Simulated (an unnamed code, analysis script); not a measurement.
# Energy of spin spirals in a free-standing square Fe monolayer, spacing 2.394 Å, part 2 of 2

Does a spiral lie below the collinear start of a free-standing square Fe monolayer, spacing 2.394 Å, and how stiff are the moments?

unnamed code; LDA, PAW set soft_1 (files made for PBE).

So far, energy a cell from q = 0 (meV): step 5 (q = (0, 0.167, 0)) 7.48; step 6 (q [0.0, 0.33333333, 0.0] reciprocal lattice) 60.9.

## (7) q = (0.167, 0.5, 0)

Level of this step: unnamed-code DFT, spin spiral by the generalised Bloch theorem, no spin-orbit coupling; LDA, PAW set soft_1; PAW set soft_1 (unnamed code).

input.yaml reads:

```yaml
crystal:
  lattice:
    - [2.394, 0.0, 0.0]
    - [0.0, 2.394, 0.0]
    - [0.0, 0.0, 14.0]
  atoms:
    - { symbol: Fe, position: [0.0, 0.0, 0.5], spin: 2.72, spin_axis: [1.0, 0.0, 0.0] }
kpoints:
  mp_grid: { grid: [24, 24, 1] }
hamiltonian:
  xc: lda
  pseudopotentials: { kind: paw, paw: { folder: soft_1 }, xc_functional: pbe }
scf:
  occupations: { method: fermi_dirac, width: 0.1 }
  max_iter: 120
  convergence: { dr2_threshold: 1.0e-08 }
  lower_state_search: "off"
basis:
  ecutwfc: 420.0
magnetization:
  noncollinear: true
  spin_spiral: { q: [0.16666667, 0.5, 0.0] }
checkpoint:
  read: start
```

Started as:

```bash
> dft run input.yaml --threads 1 --pin off --max-ram 2048MiB --backend cpu --events-out ev --progress --plain --runs-dir out
```

Numbers of over 12 decimals in the logs are rounded to 6 here.

The program printed:

```text
[...]
Crystal: 1 atoms, lattice volume = 80.237 Å³
Basis set: ecut = 420 eV, 1535 PW (Γ)
Bands: 24, of which v1, the nominal top of the filled ones, is band 16 counted from 1 (15 counted from 0)
Symmetry: 2 space group operations
k-points: 290 of 576
[...]
SCF iter  11: F=-4417.406364 eV  HF=-4417.406364 eV  |F-HF|=2.79e-10  |Δ(HF+E_count)|=  5.42e-10  Δρ=7.37e-7  dr2=4.56e-10  dr2_m=7.22e-11  ethr=1.54e-11  |M|=2.32e0 ∫|m|=2.61e0 μB  |m|>n=2.6e-2 m-floor=0.0e0 τ_xc=1.2e-17  ⟨swp⟩=2.0  Hψ=23054  notcnv=0
SCF 1 converged in 11 iterations: F = -4417.406364 eV  dr2 = 4.56e-10
[...]
SCF converged after 11 iterations
[...]
Magnetization: |M| = 2.3165 μB,  M = (+2.3165, -0.0000, +0.0000) μB
Absolute magnetization: 2.6060 μB (∫|m|, with the PAW one-centre terms)
  site 0: m = (+2.3831, -0.0000, +0.0000) μB, |m| = 2.3831 μB  (R = 0.99 Å)
Free energy (F): -4417.406364 eV
[...]
Internal energy: -4417.314997 eV  (E = F + TS)
E sigma→0 (E₀):  -4417.360680 eV
Entropy (-TS):   -0.091366 eV (-91.366 meV/atom)
Fermi energy:    -1.450424 eV
[...]
```

It took 83 s on 1 thread of INTEL XEON PLATINUM 8581C at 2.10GHz (Emerald Rapids), shared host; peak memory 1.2 GiB.

The energy of the cell lies 153 meV above that at q = 0, and the largest moment is 2.38 μB against 2.72 μB.

## (8) q = (0.5, 0.5, 0)

Edit input.yaml of step 7 so:

```diff
@@ -21,3 +21,3 @@
   noncollinear: true
-  spin_spiral: { q: [0.16666667, 0.5, 0.0] }
+  spin_spiral: { q: [0.5, 0.5, 0.0] }
 checkpoint:
```

The program printed:

```text
[...]
Crystal: 1 atoms, lattice volume = 80.237 Å³
Basis set: ecut = 420 eV, 1535 PW (Γ)
Bands: 24, of which v1, the nominal top of the filled ones, is band 16 counted from 1 (15 counted from 0)
Symmetry: 4 space group operations
k-points: 157 of 576
[...]
SCF iter  12: F=-4417.268995 eV  HF=-4417.268995 eV  |F-HF|=1.36e-11  |Δ(HF+E_count)|=   3.99e-9  Δρ=1.20e-6  dr2=4.71e-10  dr2_m=4.19e-10  ethr=6.25e-11  |M|=2.04e0 ∫|m|=2.49e0 μB  |m|>n=2.7e-2 m-floor=0.0e0 τ_xc=1.2e-17  ⟨swp⟩=2.1  Hψ=11975  notcnv=0
SCF 1 converged in 12 iterations: F = -4417.268995 eV  dr2 = 4.71e-10
[...]
SCF converged after 12 iterations
Magnetization: |M| = 2.0395 μB,  M = (+2.0395, +0.0000, +0.0000) μB
Absolute magnetization: 2.4935 μB (∫|m|, with the PAW one-centre terms)
  site 0: m = (+2.2594, +0.0000, +0.0000) μB, |m| = 2.2594 μB  (R = 0.99 Å)
Free energy (F): -4417.268995 eV
[...]
Internal energy: -4417.144141 eV  (E = F + TS)
E sigma→0 (E₀):  -4417.206568 eV
Entropy (-TS):   -0.124854 eV (-124.854 meV/atom)
Fermi energy:    -1.493951 eV
[...]
```

Elapsed: 43 s, on 1 thread; peak memory 0.85 GiB.

The energy of the cell lies 290 meV above that at q = 0, and the largest moment is 2.26 μB against 2.72 μB.

6 more runs differ from these in the same keys alone and are tabled below.

## (9) Analysis

```
q (reciprocal lattice)  path length (1/Å)  E(q) − E(0) (meV a magnetic atom)  |m| Fe no. 1 (μB)
             (0, 0, 0)              0.000                               0.00               2.72
         (0, 0.167, 0)              0.437                               7.48               2.67
         (0, 0.333, 0)              0.875                              60.91               2.54
           (0, 0.5, 0)              1.312                             140.04               2.45
       (0.167, 0.5, 0)              1.750                             152.63               2.38
       (0.333, 0.5, 0)              2.187                             216.62               2.30
         (0.5, 0.5, 0)              2.625                             290.00               2.26
     (0.417, 0.417, 0)              2.934                             245.27               2.30
     (0.333, 0.333, 0)              3.243                             147.20               2.39
     (0.167, 0.167, 0)              3.862                              12.50               2.61
     (0.083, 0.083, 0)              4.171                               2.17               2.69
             (0, 0, 0)              4.480                               0.00               2.72
```

## (10) Fit by Heisenberg shells

For rigid moments E(q) is a sum of cosines over neighbour shells, so a fit gives the couplings, and from them an ordering temperature.

E = −Σ J e·e over ordered pairs (each pair twice, J > 0 for parallel moments) is fitted to 10 points (copies by symmetry counted).

The fitted shells:

```
 pair  distance (Å)  neighbours a magnetic atom  J (meV)
Fe-Fe         2.394                           4     35.7
Fe-Fe         3.386                           4   -0.787
Fe-Fe         4.788                           4   -10.35
Fe-Fe         5.353                           8  -0.5888
Fe-Fe         6.771                           4  -0.2089
Fe-Fe         7.182                           4     1.74
```

Numbers from this step:

- r.m.s. miss of the fit: 1.667 meV
- ordering temperature, mean field: 771.0 K
- wavevector of the mean-field order: 0, 0, 0 reciprocal lattice

## (11) What came out

```
lowest point of the path : q = 0
highest point            : 290 meV a magnetic atom
J of the nearest shell   : 35.7 meV
mean-field temperature   : 771 K
```

What this shows: No spiral that was run lies below the ferromagnetic state at q = 0, and winding the moments costs up to 290 meV a magnetic atom. The moments change by at most 17 % from their size at q = 0, a modest change. The fit misses by 0.57 % of the energy range, so the shells describe the path well, though few points can't fix distant couplings. In a sheet or chain isotropic couplings alone give no order above 0 K (Mermin and Wagner), so the mean-field number is only an energy scale. The temperatures are those of classical unit spins, and mean field runs high. The 11 spiral runs took 7.8 min of wall time, added up. Energies are free energies at a smearing of 0.1 eV, and with partly filled levels differences shift, at times strongly, as the smearing goes to zero. The cell was taken as built, with atoms unrelaxed. In doubt: the program's search for lower states was switched off, so a lower magnetic state than those reached may exist.

[Logs and program files are shortened in this print: banners, set-up blocks, solver, clock and traceback lines can be left out without a mark of their own.]

[Logs are printed without paths, hosts, clocks, repeated set-up lines and the standing remarks that a program may print on its own settings, such as how far it seeks lower states.]

[Hosts, paths, dates, database ids (printed as entryN), source tags and the programs' standing remarks are cut or masked in the printed files.]
